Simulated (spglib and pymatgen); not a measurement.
## TbMn12: a form to analyse

```
CELL_PARAMETERS angstrom
     -4.17288     4.17288     2.31902
      4.17288    -4.17288     2.31902
      4.17288     4.17288    -2.31902
ATOMIC_POSITIONS crystal
  Tb 0.00000 0.00000 0.00000
  Mn 0.50000 0.50000 0.50000
  Mn 0.50000 0.00000 0.00000
  Mn 0.00000 0.00000 0.50000
  Mn 0.00000 0.50000 0.00000
  Mn 0.00000 0.36137 0.36137
  Mn 0.00000 0.63863 0.63863
  Mn 0.36137 0.00000 0.36137
  Mn 0.63863 0.00000 0.63863
  Mn 0.50000 0.27124 0.77124
  Mn 0.50000 0.72876 0.22876
  Mn 0.27124 0.50000 0.77124
  Mn 0.72876 0.50000 0.22876
```

Problem. Give it as an XYZ file.

Solution. 
```xyz
13
Lattice="-4.1729 4.1729 2.3190 4.1729 -4.1729 2.3190 4.1729 4.1729 -2.3190" Properties=species:S:1:pos:R:3 pbc="T T T"
Tb     0.0000     0.0000     0.0000
Mn     2.0864     2.0864     1.1595
Mn    -2.0864     2.0864     1.1595
Mn     2.0864     2.0864    -1.1595
Mn     2.0864    -2.0864     1.1595
Mn     3.0159     0.0000     0.0000
Mn     5.3299     0.0000     0.0000
Mn     0.0000     3.0159     0.0000
Mn     0.0000     5.3299     0.0000
Mn     2.2637     4.1729     0.0000
Mn     1.9092     0.0000     2.3190
Mn     4.1729     2.2637     0.0000
Mn     0.0000     1.9092     2.3190
```

The structure is the DFT-relaxed one (GGA, GGA+U or r2SCAN) of Materials Project entry mp-972084. (spglib and pymatgen; tolerance 0.01 Å.)
